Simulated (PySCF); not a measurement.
Gas-phase reaction: Br2 + SiF4 → SiBr2 + 2 F2

Method: PySCF energies plus ideal-gas RRHO corrections (1 bar). The comparison is the NASA 1993 polynomial table, which mixes measured and estimated data. † marks an energy on the PBE0/def2-TZVP geometry and frequencies. MP2 and CCSD(T) freeze the core. All species are closed-shell singlets. Br: all electrons, no relativistic terms. MP2 isn't extrapolated to the basis-set limit; its ΔH°(298 K) is 1474.8 kJ in def2-SVP and 1574.1 kJ in def2-TZVPP. CCSD(T) isn't extrapolated to the basis-set limit; its ΔH°(298 K) is 1402.3 kJ in def2-SVP and 1507.6 kJ in def2-TZVPP. The harmonic model lacks anharmonicity and excited electronic states, which grow with temperature; levels with a mode under 35 cm⁻¹ are left out. The table's entry may be an old estimate for SiBr2 (not checked at source).

ΔH° and ΔS° at 298 K: table 1532 kJ, 183 J/K; BLYP/def2-TZVP† 1407 kJ, 181 J/K; CCSD(T)/def2-TZVPP† 1508 kJ, 181 J/K; HF/def2-TZVP† 1634 kJ, 181 J/K; MP2/def2-TZVPP† 1574 kJ, 181 J/K; PBE0/def2-QZVP† 1495 kJ, 181 J/K.

With the heat capacities included, give log10 K at 500, 800, 1200, 1400, 1600 K for each.


| T (K) | table | BLYP/def2-TZVP† | CCSD(T)/def2-TZVPP† | HF/def2-TZVP† | MP2/def2-TZVPP† | PBE0/def2-QZVP† |
|---|---|---|---|---|---|---|
| 500 | -150.5 | -137.6 | -148.1 | -161.3 | -155.0 | -146.7 |
| 800 | -90.5 | -82.5 | -89.0 | -97.3 | -93.4 | -88.2 |
| 1200 | -57.2 | -51.9 | -56.3 | -61.8 | -59.2 | -55.7 |
| 1400 | -47.7 | -43.2 | -47.0 | -51.7 | -49.5 | -46.5 |
| 1600 | -40.6 | -36.7 | -40.0 | -44.1 | -42.2 | -39.6 |
Ten kJ in ΔG° is worth 1.04 decades in K at 500 K and 0.33 at 1600 K. Holding ΔH° and ΔS° at their 298 K values would give -40.5 (table), -36.5 (BLYP/def2-TZVP†), -39.8 (CCSD(T)/def2-TZVPP†) at 1600 K.
